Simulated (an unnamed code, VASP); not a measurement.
# YAlB (YAlB in the AlB2 type) in two plane-wave programs

Wanted: the spread between two codes on one cell, functional and k mesh. The cell is generated by rule, not measured, and may not be a known phase. The cell is taken from a series of runs on this material, whose earlier steps may have relaxed, scaled, displaced or heated it; both programs get it as it stands.

Program: the unnamed code. Level of theory: plane waves, with VASP 6.6.1 beside it; PBE. Results are calculated unless marked as measured.

The structure was built from a prototype and need not be the compound's stable phase.

**1. Set-up**

Symmetry: P-6m2, No. 187, hexagonal system. Conventional cell: a = 3.776 Å, b = 3.776 Å, c = 4.076 Å, α = 90.00°, β = 90.00°, γ = 120.00°. Nearest to Y lie 6 Al at 2.98 Å and 6 B at 2.98 Å. Nearest to B lie 3 Al at 2.18 Å and 6 Y at 2.98 Å. Al has 3 B at 2.18 Å and 6 Y at 2.98 Å nearest. Farther neighbours are not listed.

**2. VASP: relaxation of cell and atoms, PBE**

The relaxed volume is the usual yardstick between codes: in a stiff, nearly cubic crystal its relative difference is about their pressure difference at one cell divided by the bulk modulus.

Lines of VASP's logs that name or quote its potential files are left out.

INCAR reads:

```
SYSTEM = YAlB
PREC = Accurate
ENCUT = 500
EDIFF = 1E-07
NELM = 120
ISMEAR = 0
SIGMA = 0.1
LREAL = .FALSE.
ALGO = Normal
GGA = PE
NBANDS = 14
LASPH = .TRUE.
LORBIT = 11
LWAVE = .FALSE.
LCHARG = .FALSE.
ISIF = 3
IBRION = 2
NSW = 80
EDIFFG = -0.005
GGA_COMPAT = .FALSE.
NELMIN = 4
```

POSCAR reads:

```
YAlB
1.0
    3.7763610000      0.0000000000      0.0000000000
   -1.8881810000      3.2704250000      0.0000000000
    0.0000000000      0.0000000000      4.0757660000
Y B Al
1 1 1
Direct
    0.0000000000      0.0000000000      0.0000000000
    0.3333333706      0.6666665647      0.5000000000
    0.6666668942      0.3333334353      0.5000000000
```

KPOINTS reads:

```
Automatic mesh
0
Gamma
9 9 8
0 0 0
```

Potentials, in the order of the species: Y_sv, B and Al (PBE family, release 64).

Command:

```console
mpirun -np 1 vasp_std
```

Numbers of over 12 decimals in the logs are rounded to 6 here.

The program printed:

```text
[banner, memory and clock lines left out]
running    1 mpi-ranks, on    1 nodes
 distrk:  each k-point on    1 cores,    1 groups
 distr:  one band on    1 cores,    1 groups

 POSCAR found type information on POSCAR Y B Al
 POSCAR found :  3 types and       3 ions
 LDA part: xc-table for (Slater+PW92), standard interpolation
 POSCAR, INCAR and KPOINTS ok, starting setup
 FFT: planning ... GRIDC
 FFT: planning ... GRID_SOFT
 FFT: planning ... GRID
 WAVECAR not read
 entering main loop
       N       E                     dE             d eps       ncg     rms          rms(c)
DAV:   1     0.373920431429E+02    0.37392E+02   -0.78337E+03  1680   0.107E+03
DAV:   2    -0.178303805932E+02   -0.55222E+02   -0.52222E+02  2128   0.203E+02
DAV:   3    -0.201142643811E+02   -0.22839E+01   -0.22526E+01  2544   0.310E+01
DAV:   4    -0.201865364429E+02   -0.72272E-01   -0.72260E-01  2122   0.539E+00
DAV:   5    -0.201881496093E+02   -0.16132E-02   -0.16131E-02  2508   0.655E-01    0.261E+01
DAV:   6    -0.180897566887E+02    0.20984E+01   -0.46862E+00  2172   0.120E+01    0.220E+01
DAV:   7    -0.180800934624E+02    0.96632E-02   -0.85997E-01  2444   0.476E+00    0.129E+01
DAV:   8    -0.180904377715E+02   -0.10344E-01   -0.24491E-01  2088   0.261E+00    0.174E+00
DAV:   9    -0.180750377731E+02    0.15400E-01   -0.84499E-02  1956   0.139E+00    0.669E-01
DAV:  10    -0.180731353514E+02    0.19024E-02   -0.87558E-03  1958   0.654E-01    0.815E-02
DAV:  11    -0.180730992820E+02    0.36069E-04   -0.48978E-04  2080   0.170E-01    0.716E-02
DAV:  12    -0.180730676022E+02    0.31680E-04   -0.12944E-04  2130   0.725E-02    0.176E-02
DAV:  13    -0.180730671011E+02    0.50104E-06   -0.10429E-05  2006   0.233E-02    0.420E-03
DAV:  14    -0.180730669256E+02    0.17551E-06   -0.93210E-07  2162   0.593E-03    0.192E-03
DAV:  15    -0.180730668109E+02    0.11476E-06   -0.26032E-07  1982   0.272E-03    0.694E-04
DAV:  16    -0.180730668318E+02   -0.20953E-07   -0.16871E-08   984   0.961E-04
   1 F= -.18073067E+02 E0= -.18070228E+02  d E =-.180731E+02
 curvature:   0.00 expect dE= 0.000E+00 dE for cont linesearch  0.000E+00
 trial: gam= 0.00000 g(F)=  0.750E-43 g(S)=  0.512E-04 ort = 0.000E+00 (trialstep = 0.100E+01)
 search vector abs. value=  0.512E-04
 bond charge predicted
       N       E                     dE             d eps       ncg     rms          rms(c)
DAV:   1    -0.180732610809E+02   -0.19427E-03   -0.39918E-03  2470   0.456E-01    0.105E-01
DAV:   2    -0.180731080879E+02    0.15299E-03   -0.42251E-04  2376   0.169E-01    0.636E-02
DAV:   3    -0.180730674310E+02    0.40657E-04   -0.19523E-04  2734   0.795E-02    0.511E-02
DAV:   4    -0.180730762100E+02   -0.87790E-05   -0.97154E-06  2262   0.230E-02    0.185E-02
DAV:   5    -0.180730792718E+02   -0.30617E-05   -0.15907E-05  2642   0.160E-02    0.419E-03
DAV:   6    -0.180730794855E+02   -0.21376E-06   -0.28392E-07  1974   0.377E-03    0.347E-03
DAV:   7    -0.180730802398E+02   -0.75430E-06   -0.19539E-07  2262   0.377E-03    0.146E-03
DAV:   8    -0.180730802170E+02    0.22800E-07   -0.23818E-08   984   0.915E-04
   2 F= -.18073080E+02 E0= -.18070241E+02  d E =-.133852E-04
 trial-energy change:   -0.000013  1 .order   -0.000012   -0.000051    0.000027
 step:   0.6765(harm=  0.6563)  dis= 0.00000  next Energy=   -18.073085 (dE=-0.177E-04)
 bond charge predicted
       N       E                     dE             d eps       ncg     rms          rms(c)
DAV:   1    -0.180731042825E+02   -0.24043E-04   -0.42084E-04  2466   0.148E-01    0.342E-02
DAV:   2    -0.180730885340E+02    0.15748E-04   -0.44376E-05  2398   0.546E-02    0.206E-02
DAV:   3    -0.180730844791E+02    0.40550E-05   -0.20315E-05  2740   0.256E-02    0.165E-02
DAV:   4    -0.180730847036E+02   -0.22455E-06   -0.10120E-06  2298   0.732E-03    0.594E-03
DAV:   5    -0.180730845627E+02    0.14095E-06   -0.16355E-06  2650   0.510E-03    0.135E-03
DAV:   6    -0.180730845371E+02    0.25530E-07   -0.26670E-08  1220   0.120E-03
   3 F= -.18073085E+02 E0= -.18070245E+02  d E =-.177053E-04
 curvature:  -0.33 expect dE=-0.719E-06 dE for cont linesearch -0.430E-08
 trial: gam= 0.05901 g(F)=  0.579E-42 g(S)=  0.220E-05 ort =-0.820E-06 (trialstep = 0.935E+00)
 search vector abs. value=  0.228E-05
 reached required accuracy - stopping structural energy minimisation
```

From OUTCAR (step 2):

```text
ion  position               nearest neighbor table
   1  0.000  0.000  0.000-   3 2.98   3 2.98   2 2.98   2 2.98   2 2.98   2 2.98   3 2.98   3 2.98
                             2 2.98   2 2.98   3 2.98   3 2.98
   2  0.333  0.667  0.500-   3 2.18   3 2.18   3 2.18   1 2.98   1 2.98   1 2.98   1 2.98   1 2.98
                             1 2.98
   3  0.667  0.333  0.500-   2 2.18   2 2.18   2 2.18   1 2.98   1 2.98   1 2.98   1 2.98   1 2.98
                             1 2.98

  LATTYP: Found a hexagonal cell.
 ALAT       =     3.7763610000
 C/A-ratio  =     1.0792839985

 Subroutine GETGRP returns: Found 12 space group operations
 (whereof 12 operations were pure point group operations)

The static configuration has the point symmetry D_3h.

 Found     60 irreducible k-points:

   k-points           NKPTS =     60   k-points in BZ     NKDIM =     60   number of bands    NBANDS=     14

   dimension x,y,z NGX =    28 NGY =   28 NGZ =   30
   dimension x,y,z NGXF=    56 NGYF=   56 NGZF=   60

   ENCUT  =  500.0 eV  36.75 Ry    6.06 a.u.   6.89  6.89  7.43*2*pi/ulx,y,z

   NELECT =      17.0000    total number of electrons

 k-points in reciprocal lattice and weights: Automatic mesh
   0.00000000  0.00000000  0.00000000       0.002
   0.11111111  0.00000000  0.00000000       0.009
   0.22222222  0.00000000  0.00000000       0.009
   0.33333333  0.00000000  0.00000000       0.009
   0.44444444  0.00000000  0.00000000       0.009
   0.11111111  0.11111111  0.00000000       0.009
   0.22222222  0.11111111  0.00000000       0.019
   0.33333333  0.11111111  0.00000000       0.019
   0.44444444  0.11111111  0.00000000       0.009
[...]
0.33333333  0.22222222  0.50000000       0.019
   0.33333333  0.33333333  0.50000000       0.003

 average (electrostatic) potential at core
       1 -34.9584       2 -26.8166       3 -74.1348

 E-fermi :   5.0238

 k-point     1 :       0.0000    0.0000    0.0000
  band No.  band energies     occupation
    ...
      5      -4.3184      2.00000
      6       4.3415      2.00000
      7       4.3609      2.00000
      8       4.3609      2.00000
      9       4.4913      2.00000
     10       8.1595      0.00000
     11       8.7158      0.00000
     12       8.7159      0.00000
     13       8.9078      0.00000
     14       8.9078      0.00000

 k-point     2 :       0.1111    0.0000    0.0000
  band No.  band energies     occupation
    ...
      5      -4.1410      2.00000
      6       3.6475      2.00000
      7       4.3370      2.00000
      8       4.3876      2.00000
      9       4.5146      2.00000
     10       8.1625      0.00000
     11       8.7020      0.00000
     12       8.7802      0.00000
     13       8.9118      0.00000
     14       9.0343      0.00000

 k-point     3 :       0.2222    0.0000    0.0000
  band No.  band energies     occupation
    ...
      5      -3.6286      2.00000
      6       2.3321      2.00000
      7       4.1661      2.00000
      8       4.2536      2.00000
      9       4.7396      1.99994
     10       7.6377      0.00000
     11       8.4900      0.00000
     12       8.8908      0.00000
     13       9.0246      0.00000
     14       9.7499      0.00000

  Total        0.0061310      0.0061310     -0.0078500     -0.0000000      0.0000000      0.0000000
  in kB        0.1953495      0.1953496     -0.2501215     -0.0000000      0.0000000      0.0000000
  external PRESSURE =       0.0468592 kB  Pullay stress =       0.0000000 kB

  energy-cutoff  :      500.00
  volume of cell :       50.28
      direct lattice vectors                 reciprocal lattice vectors
     3.775170603  0.000000000  0.000000000     0.264888691  0.152933577 -0.000000000
    -1.887585801  3.269394085  0.000000000    -0.000000000  0.305867073 -0.000000000
     0.000000000  0.000000000  4.074047104     0.000000000 -0.000000000  0.245456170

 POSITION                                       TOTAL-FORCE (eV/Angst)
 -----------------------------------------------------------------------------------
      0.00000      0.00000      4.07405        -0.000000      0.000000     -0.000000
      0.00000      2.17960      2.03702         0.000000      0.000000      0.000000
      1.88759      1.08980      2.03702        -0.000000     -0.000000     -0.000000
 -----------------------------------------------------------------------------------
    total drift:                                0.000017      0.000045      0.000000

  FREE ENERGIE OF THE ION-ELECTRON SYSTEM (eV)
  ---------------------------------------------------
  free  energy   TOTEN  =       -18.0730845371 eV

  energy  without entropy=      -18.0674063180  energy(sigma->0) =      -18.07024543

 reached required accuracy - stopping structural energy minimisation

 total charge
# of ion       s       p       d       f       tot
--------------------------------------------------
    1        2.179   6.386   1.029   0.029   9.623
    2        0.662   1.053   0.000   0.000   1.715
    3        0.420   0.460   0.000   0.000   0.880
--------------------------------------------------
tot          3.261   7.899   1.029   0.029  12.218

[... 3 further parts left out ...]
```

**3. The unnamed code: relaxation of cell and atoms, PBE**

The unnamed code runs on its PAW soft_1 files.

The same cell, functional, mesh and smearing now go to the unnamed code, which takes its cutoff from its data sets.

input.yaml reads:

```yaml
crystal:
  lattice:
    - [3.7763610256, 0.0, 0.0]
    - [-1.8881805128, 3.2704245821, 0.0]
    - [0.0, 0.0, 4.0757661655]
  atoms:
    - { symbol: "Y", position: [0.0, 0.0, 0.0] }
    - { symbol: B, position: [0.3333333333, 0.6666666667, 0.5] }
    - { symbol: Al, position: [0.6666666667, 0.3333333333, 0.5] }
kpoints:
  mp_grid: { grid: [9, 9, 8] }
hamiltonian:
  xc: pbe
  pseudopotentials: { kind: paw, paw: { folder: soft_1 } }
scf:
  occupations: { method: gaussian, width: 0.1 }
output:
  forces: true
  stress: true
  eigenvalues: true
relax:
  adjacent_minimum: "off"
  f_tol: 0.005
  max_steps: 80
  cell: { stress_tol: 0.05 }
```

Command:

```console
dft run input.yaml --threads 4 --pin off --max-ram 12288MiB --backend cpu --events-out ev --progress --plain --runs-dir out
```

The program printed:

```text
Engine: dft, x86_64-unknown-linux-gnu
Pseudopotentials: kind: paw
Pseudopotential: Y, paw, valence charge 11, recommended cutoff 420 eV (normal), soft_1/Y.paw
Pseudopotential: B, paw, valence charge 3, recommended cutoff 420 eV (normal), soft_1/B.paw
Pseudopotential: Al, paw, valence charge 3, recommended cutoff 420 eV (normal), soft_1/Al.paw
Functional definition: PBE
  parameter kappa = 0.804
  parameter beta = 0.066725
  exchange = pbe_x(kappa = kappa, mu = beta*pi^2/3)
  correlation = pbe_c(beta = beta)
Crystal: 3 atoms, lattice volume = 50.337 Å³
Basis set: ecut = 420 eV, 985 PW (Γ), exchange–correlation on 54×54×60 points (8 copies of the dense FFT grid, shifted against one another)
Bands: 13, of which v1, the nominal top of the filled ones, is band 9 counted from 1 (8 counted from 0)
Symmetry: 12 space group operations
Space group: P-6m2 (ITA 187), of the structure as read, at distance tolerance 3.7e-5 Å
k-points: 60 of 648 (time reversal used)
Non-local potential: Y, projectors of the file, l = 0: 3, l = 1: 2, l = 2: 2, l = 3: 1
Non-local potential: B, projectors of the file, l = 0: 2, l = 1: 2, l = 2: 1
Non-local potential: Al, projectors of the file, l = 0: 2, l = 1: 2, l = 2: 1
PAW form: soft (Blöchl's): semilocal exchange-correlation on the pseudo side does not see the compensation charge
PAW one-centre angular grid: Y, 590 points (default); XC on 64 Gauss nodes
PAW one-centre angular grid: B, 110 points (default); XC on 64 Gauss nodes
PAW one-centre angular grid: Al, 110 points (default); XC on 64 Gauss nodes
Initial density: superposition of atomic densities (chi_scale 0.1, normalization cell, long waves kept (reshape's long-wave potential 0.00 eV rms))
Initial wavefunctions: pseudopotential atomic-orbital guess
Functional: x = pbe(κ = 0.804, μ = 0.219515), c = pbe(β = 0.066725)
SCF iter   1: F=—  HF=-4543.834945 eV  |F-HF|=—  |Δ(HF+E_count)|=         —  Δρ=4.43e-2  dr2=2.10e0  ethr=3.10e-3  ⟨swp⟩=5.1  Hψ=4062  notcnv=0
preconditioner: auto → none  [metal: Δε(μ)=0.035 eV  Ē_g=7.223 eV  σ=0.100 eV  W_gap=0.19  n_scr=8 (ndim 8)  ℏωp=15.7 eV  f_vac=0.000  D(μ)=1.11/eV (n_scr^D=8)  sad-step TF]
SCF iter   2: F=—  HF=-4543.384985 eV  |F-HF|=—  |Δ(HF+E_count)|=   4.50e-1  Δρ=1.98e-2  dr2=3.31e-1  ethr=3.10e-3  ⟨swp⟩=2.4  Hψ=1684  notcnv=0  defer=14
SCF iter   3: F=—  HF=-4543.302517 eV  |F-HF|=—  |Δ(HF+E_count)|=   8.25e-2  Δρ=3.79e-3  dr2=8.24e-3  ethr=1.95e-3  ⟨swp⟩=2.2  Hψ=1191  notcnv=0  defer=14
SCF iter   4: F=—  HF=-4543.300970 eV  |F-HF|=—  |Δ(HF+E_count)|=   1.55e-3  Δρ=5.80e-4  dr2=2.33e-4  ethr=4.84e-5  ⟨swp⟩=2.0  Hψ=1257  notcnv=0  defer=13
SCF iter   5: F=—  HF=-4543.300928 eV  |F-HF|=—  |Δ(HF+E_count)|=   4.20e-5  Δρ=1.27e-4  dr2=3.94e-6  ethr=1.37e-6  ⟨swp⟩=2.1  Hψ=1067  notcnv=0  defer=13
SCF iter   6: F=—  HF=-4543.300921 eV  |F-HF|=—  |Δ(HF+E_count)|=   7.61e-6  Δρ=1.19e-5  dr2=6.89e-8  ethr=5.88e-10  ⟨swp⟩=4.9  Hψ=4297  notcnv=0
SCF iter   7: F=-4543.300921 eV  HF=-4543.300921 eV  |F-HF|=8.84e-10  |Δ(HF+E_count)|=   2.18e-8  Δρ=2.22e-6  dr2=1.93e-9  ethr=4.05e-10  ⟨swp⟩=2.0  Hψ=2619  notcnv=0
SCF 1 converged in 7 iterations: F = -4543.300921 eV  dr2 = 1.93e-9
  greatest PAW one-centre occupation: 0.993 electrons in one spin orbital (limit 2), on the Y atom at site 0 (counted from 0), in its partial waves of l = 0
relax step   1: F+E_penalty+E_count = -4543.30092085 eV  Δ(F+E_penalty+E_count) = +0.000e0 eV  max|allowed force component| = 1.280e-16 eV/Å  Δτ_max = 0.0000 Å  P = -0.055 GPa  Ω = 50.337 Å³  (7 SCF iters, dr2 threshold 1.00e-7 eV, accepted)
[...]
relax step   2: F+E_penalty+E_count = -4543.30093368 eV  Δ(F+E_penalty+E_count) = -1.282e-5 eV  max|allowed force component| = 6.014e-17 eV/Å  Δτ_max = 0.0000 Å  P = +0.045 GPa  Ω = 50.283 Å³  energy of the carried Pulay correction = +1.449e-5 eV  (6 SCF iters, dr2 threshold 1.13e-8 eV, rejected (line search))
[...]
relax step   3: F+E_penalty+E_count = -4543.30093346 eV  Δ(F+E_penalty+E_count) = -1.260e-5 eV  max|allowed force component| = 1.927e-16 eV/Å  Δτ_max = 0.0000 Å  P = +0.001 GPa  Ω = 50.309 Å³  energy of the carried Pulay correction = +7.421e-6 eV  (6 SCF iters, accepted)
[...]
relax step   4: F+E_penalty+E_count = -4543.30092438 eV  Δ(F+E_penalty+E_count) = +9.074e-6 eV  max|allowed force component| = 1.742e-16 eV/Å  Δτ_max = 0.0000 Å  P = +0.001 GPa  Ω = 50.309 Å³  stress off target by 1.92e-3 GPa  SCF on the basis re-selected at this cell (its energy is not comparable with the rows above)  (8 SCF iters)
basis re-selected at this cell: Δ(F+E_penalty+E_count) = +9.074e-6 eV, ΔP = -0.000 GPa vs the last step (what re-selecting the basis moved, of the pressure what is left beyond the Pulay correction that the steps carried, after the strain that the cell walked since its last selection, with what the two solves' SCF thresholds leave and, on support functions, any second-order correction that the steps lacked; it is no m [...]
SCF converged after 8 iterations
Free energy (F): -4543.300924 eV
Harris-Foulkes:  -4543.300924 eV  (|F-HF|=9.09e-13)
Internal energy: -4543.295241 eV  (E = F + TS)
E sigma→0 (E₀):  -4543.298083 eV
Entropy (-TS):   -0.005684 eV (-1.895 meV/atom)
Fermi energy:    9.589825 eV
--- Per-component energies (eV) ---
  E_band       = -82.185126
  E_kinetic    = 386.052617
  E_local      = -586.532492  (includes V_loc(G=0)·N_el)
  E_nonlocal   = 45.130132
  E_hartree    = 195.557092
  E_xc         = -249.579986
  E_vxc        = -273.866847  (∫ρ·V_xc dr)
  E_paw        = -3363.358054  (= ΣΔE_a)
  E_vpaw       = -44.082746  (= ΣTr[D̂ρ^β])
  E_aug_tail   = 0.000026  (compensation charges beyond the density's cutoff)
  E_ewald      = -970.564575
  E_smearing   = -0.005684  (= −TS)
  E_closure    = 0.000000  (closes the sum)
  Σ components = -4543.300924   (vs F -4543.300924, Δ=0.00e0)
--- Forces (eV/Å), atoms counted from 1 ---
  atom   1  Y      0.00000000     0.00000000     0.00000000
  atom   2  B      0.00000000     0.00000000     0.00000000
  atom   3  Al    -0.00000000    -0.00000000    -0.00000000
  max |Σ_I F_I| component: 1.62e-16 eV/Å
--- Stress (GPa, compression-positive) ---
        0.001923       0.000000       0.000000
        0.000000       0.001923      -0.000000
        0.000000      -0.000000      -0.000992
  P = ⅓ Tr σ = 0.0010 GPa (0.010 kbar)
--- Band table (eV; the first three rows and the last of 60) ---
  k-point 0: bands = [... 5 lower, 8.9099, 8.9260, 8.9260, 9.0587, 12.7215, 13.2767, 13.2767, 13.4744]
  k-point 1: bands = [... 5 lower, 7.7429, 9.0140, 9.0140, 10.1568, 12.4700, 12.4700, 12.8760, 13.7985]
  k-point 2: bands = [... 5 lower, 6.5327, 9.2528, 9.2528, 11.2736, 11.7505, 11.7505, 13.2038, 13.2038]
  k-point 59: bands = [... 5 lower, 4.4049, 6.9940, 8.3899, 8.7142, 13.4721, 14.1748, 14.4308, 15.2704]
--- Relaxed structure (3 steps of the walk, 2 accepted, 1 SCFs on fresh bases) ---
  F+E_penalty+E_count = -4543.30092438 eV   max|allowed force component| = 1.742e-16 eV/Å   (the final SCF, on the basis selected at the relaxed cell)
  cell:  # Å, volume = 50.3086 Å³
    - [3.775903, 0, 0.0]
    - [-1.887951, 3.270028, 0]
    - [0.0, 0, 4.074457]
  atoms:
    - { symbol: Y, position: [0, 0, 0] }
    - { symbol: B, position: [0.333333, 0.666667, 0.500000] }
    - { symbol: Al, position: [0.666667, 0.333333, 0.500000] }
```

Wall time 6.1 s (4 threads of Intel Xeon at 2.80GHz (Skylake/Cascade Lake), shared host); peak memory 0.47 GiB.

**4. Differences**

Known differences besides the potentials themselves: the cutoff is 420 eV in the unnamed code and 500 eV in VASP; the unnamed code adds a Pulay correction to the stress that steers its cell, VASP none. Total energies have different zeros and are not compared.

Both answers:

| quantity | unnamed code | VASP | difference |
| --- | --- | --- | --- |
| volume (Å³) | 50.31 | 50.28 | +0.05 % |
| edge a after relaxation, in the typed setting (Å) | 3.776 | 3.775 | +0.02 % |
| edge c after relaxation, in the typed setting (Å) | 4.074 | 4.074 | +0.01 % |

**5. Summary of results**

```
difference in volume (relaxation of cell and atoms, PBE) : 0.049 %
```

The difference in volume is 0.049 % (relaxation of cell and atoms, PBE), within the 1.2 % picked in this series as the mark of a large difference, as far as the stopping tolerances let one tell. Such differences can come from data sets, numerical settings and the points named under the comparisons, not from the functional's error against experiment.

[Lines on the potential files, build, host, timing and source positions are cut from VASP's logs without a mark.]

[Logs are printed without paths, hosts, clocks, repeated set-up lines and the standing remarks that a program may print on its own settings, such as how far it seeks lower states.]

[Hosts, paths, dates, database ids (printed as entryN), source tags and the programs' standing remarks are cut or masked in the printed files.]

[VASP runs that did not converge can be left out without a line of their own.]
